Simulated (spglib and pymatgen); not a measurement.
A powder of YTc$_{2}$ is hexagonal.

Simulated powder pattern, Co Kα, λ = 1.79026 Å (kinematic, ideal powder, no thermal factors, no anomalous dispersion; the 18 strongest lines at most, above 1 %, up to 2θ = 90°):

```
2θ (°)  I/Imax (%)
------  ----------
22.27          8.1
23.29          5.2
25.17          5.0
39.09           24
42.09           68
45.44          9.5
45.99          100
47.06           90
47.62           22
51.67           23
53.17           12
58.78          5.8
70.81          4.3
72.87           24
75.69           24
78.91           32
81.26           11
83.98           29
```

Question: Assign Miller indices and find the cell.

Answer: Centring P, a = b = 5.3519 Å, c = 8.8697 Å, α = β = 90.00°, γ = 120.00°. Lines: 22.27° (1 0 -1 0), 23.29° (0002), 25.17° (1 0 -1 1), 39.09° (1 1 -2 0), 42.09° (1 0 -1 3), 45.44° (2 0 -2 0), 45.99° (1 1 -2 2), 47.06° (2 0 -2 1), 47.62° (0004), 51.67° (2 0 -2 2), 53.17° (1 0 -1 4), 58.78° (2 0 -2 3), 70.81° (3 0 -3 0), 72.87° (2 1 -3 3), 75.69° (3 0 -3 2), 78.91° (2 0 -2 5), 81.26° (2 1 -3 4), 83.98° (2 2 -4 0). The structure behind the pattern has space group P6₃/mmc (No. 194); the lines alone need not fix it.

Coordinates from mp-1102030 of the Materials Project (computed, not measured). By spglib and pymatgen, symprec 0.01 Å.
